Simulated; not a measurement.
Species: AlH$_{2}$, charge 0, multiplicity 2. SMILES: [AlH2]
Structure (B3LYP-D3(BJ)/def2-TZVP minimum search):
```
Al
H 1 1.5996
H 1 1.5996 2 117.93
```
Charge 0, spin multiplicity 2.

Problem. Give the harmonic wavenumbers at B3LYP-D3(BJ)/def2-TZVP (finite differences of forces, unscaled).

Solution. 772, 1813, 1856 cm⁻¹. Zero-point energy 6.3 kcal/mol.

Problem. From these and the geometry, give the ideal-gas thermochemistry at 298.15 K and 1 atm (rigid rotor, harmonic oscillator).

Solution. Point group C2v, rotational symmetry number 2. Rotational constants 396.2, 133.4, 99.82 GHz. S(trans) 36.03, S(rot) 13.40, S(vib) 0.24, S(elec, spin only) 1.38, S 51.0 cal/(mol K). H(298) - H(0) 2.43 kcal/mol; G - E(el) -6.4 kcal/mol.
